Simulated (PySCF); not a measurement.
Gas-phase reaction: 2 BaF + H2 → 2 Ba + 2 HF

Method: PySCF energies (xtb for GFN2) plus ideal-gas RRHO corrections (1 bar). Table values come from the NASA 1993 polynomials. † marks an energy on the PBE0/def2-TZVP geometry and frequencies; other levels use their own. CCSD(T) freezes the core. Open shells (unrestricted): BaF (multiplicity 2); the rest are closed-shell singlets. GFN2 has no spin-polarisation term. B3LYP is the form with VWN-RPA correlation. Ba: scalar-relativistic def2 core potential, no spin-orbit coupling. CCSD(T) isn't extrapolated to the basis-set limit; its ΔH°(298 K) is 346.7 kJ in def2-SVP and 392.5 kJ in def2-TZVPP. The harmonic model lacks anharmonicity and excited electronic states, which grow with temperature; levels with a mode under 35 cm⁻¹ are left out. The table's entry may be an old estimate for BaF (not checked at source).

| level | ΔH°(298 K), kJ | minus table | ΔG°(1200 K), kJ |
|---|---|---|---|
| table | 457.4 | - | 380.9 |
| B3LYP/def2-TZVP† | 447.2 | -10.2 | 370.3 |
| CCSD(T)/def2-SVP† | 346.7 | -110.7 | 269.8 |
| CCSD(T)/def2-TZVPP† | 392.5 | -64.9 | 315.6 |
| GFN2-xTB | 603.7 | 146.3 | 525.6 |
| M06-2X/def2-TZVP† | 378.9 | -78.5 | 301.9 |
| PBE/def2-SVP | 477.1 | 19.7 | 400.1 |
| PBE0/def2-QZVP† | 450.3 | -7.1 | 373.4 |
| r2SCAN/def2-TZVP† | 518.1 | 60.7 | 441.2 |
| ωB97M-V/def2-TZVP† | 410.9 | -46.5 | 334.0 |
| ωB97X-V/def2-TZVP† | 462.7 | 5.3 | 385.8 |
